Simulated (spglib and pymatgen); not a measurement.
Simulated powder pattern, Co Kα, λ = 1.79026 Å (kinematic, ideal powder, no thermal factors, no anomalous dispersion; the 14 strongest lines at most, above 1 %, up to 2θ = 90°):

```
2θ (°)  I/Imax (%)
------  ----------
13.89           21
27.99           61
33.00           21
34.41          100
35.65           45
35.89           46
36.03           40
36.26           38
36.55           25
39.06           29
39.50           28
45.55           47
46.68           21
46.88           20
```

Question: Which structure gives this pattern?
A) KPH2O4, I-4 (No. 82), a = b = 9.1258 Å, c = 10.3424 Å, α = β = γ = 90.00°
B) KPH2O4, P2₁/c (No. 14), a = 6.2009 Å, b = 4.5595 Å, c = 14.4859 Å, α = γ = 90.00°, β = 92.03°
C) LiH3CO3, Pna2₁ (No. 33), a = 10.0562 Å, b = 6.6153 Å, c = 4.8588 Å, α = β = γ = 90.00°
D) KHCO3, P-1 (No. 2), a = 3.7805 Å, b = 5.7095 Å, c = 8.0880 Å, α = 70.22°, β = 77.39°, γ = 89.98°

Answer: D, KHCO3, P-1 (No. 2), a = 3.7805 Å, b = 5.7095 Å, c = 8.0880 Å, α = 70.22°, β = 77.39°, γ = 89.98°

Other candidates: KPH2O4, DFT-relaxed, Materials Project mp-24262; KPH2O4, DFT-relaxed, Materials Project mp-695799; LiH3CO3, DFT-relaxed, Materials Project mp-556503.

The structure is the DFT-relaxed one (GGA, GGA+U or r2SCAN) of Materials Project entry mp-1223474. Worked out with spglib and pymatgen to 0.01 Å.
